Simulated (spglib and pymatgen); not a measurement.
**Sr(FeP)2: one structure**

```
CELL_PARAMETERS angstrom
     -1.89501     1.89501     5.67021
      1.89501    -1.89501     5.67021
      1.89501     1.89501    -5.67021
ATOMIC_POSITIONS crystal
  Sr 0.00000 0.00000 0.00000
  Fe 0.75000 0.25000 0.50000
  Fe 0.25000 0.75000 0.50000
  P  0.65584 0.65584 0.00000
  P  0.34416 0.34416 0.00000
```

Question: Compute the reciprocal basis b1, b2, b3 (a_i·b_j = 2π δ_ij).

Answer: rows in 1/Å:
```
0.0000  1.6578  0.5541
1.6578  0.0000  0.5541
1.6578  1.6578  0.0000
```

Zone volume 3.045 Å⁻³.

Question: How many irreducible k-points remain of a Γ-centred 8×8×8 mesh, with time reversal?

Answer: 59 of 512.

Coordinates from mp-3299 of the Materials Project (computed, not measured). Analysis: spglib and pymatgen, 0.01 Å.
